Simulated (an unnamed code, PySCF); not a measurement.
Isomers of CH5GaO2: 1 is [Ga]([OH])([CH3])[OH], 2 is [OH][GaH][O]C; one conformer of each (the lowest of an xTB search), B3LYP-D3(BJ)/def2-TZVP minima.
Isomer 1 (charge 0, multiplicity 1, Z-matrix in Å and degrees):
```
Ga
O 1 1.7931
H 2 0.9630 1 112.81
O 1 1.8035 2 111.12 3 0.05
H 4 0.9615 1 115.14 2 179.93
C 1 1.9594 2 121.65 3 -179.90
H 6 1.0886 1 109.80 2 -3.46
H 6 1.0901 7 109.17 1 121.14
H 6 1.0903 7 109.03 8 118.06
```
Isomer 2 (charge 0, multiplicity 1, Z-matrix in Å and degrees):
```
O
C 1 1.4200
H 2 1.0935 1 112.86
H 2 1.0938 3 108.50 1 -121.29
H 2 1.0939 3 108.49 4 -117.38
Ga 1 1.7793 2 123.53 3 0.44
O 6 1.7978 1 112.49 2 -0.03
H 7 0.9615 6 114.78 1 180.00
H 6 1.5464 1 121.18 2 179.99
```

No zero-point or thermal terms.

The values were computed with the unnamed code (Gaussian basis) for Hartree–Fock, density functionals and correlated methods; PySCF for the dispersion terms. Each number belongs to the level named beside it.

Q: What is the computed electronic energy of isomer 2 less that of isomer 1 (BLYP-D3(BJ)/def2-TZVPP)?

A: 21.8 kcal/mol

The unnamed code is a quantum-chemistry and plane-wave program.
